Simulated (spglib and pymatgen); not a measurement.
Space group P4/mbm (No. 127); a = b = 7.765 Å, c = 3.572 Å, α = β = γ = 90.00°

| atom | site | symmetry | x | y | z |
|---|---|---|---|---|---|
| Tm | 4h | m.2m | 0.1702 | 0.3298 | 0.5000 |
| Pd | 4g | m.2m | 0.3741 | 0.1259 | 0.0000 |
| Pb | 2a | 4/m.. | 0.0000 | 0.0000 | 0.0000 |

List all atoms of the conventional cell.

10 atoms, in fractional coordinates:

```tsv
atom	x	y	z
Tm	0.1702	0.3298	0.5000
Tm	0.3298	0.8298	0.5000
Tm	0.6702	0.1702	0.5000
Tm	0.8298	0.6702	0.5000
Pd	0.1259	0.6259	0.0000
Pd	0.3741	0.1259	0.0000
Pd	0.6259	0.8741	0.0000
Pd	0.8741	0.3741	0.0000
Pb	0.0000	0.0000	0.0000
Pb	0.5000	0.5000	0.0000
```

The structure is the DFT-relaxed one (GGA, GGA+U or r2SCAN) of Materials Project entry mp-581968. (spglib and pymatgen; tolerance 0.01 Å.)
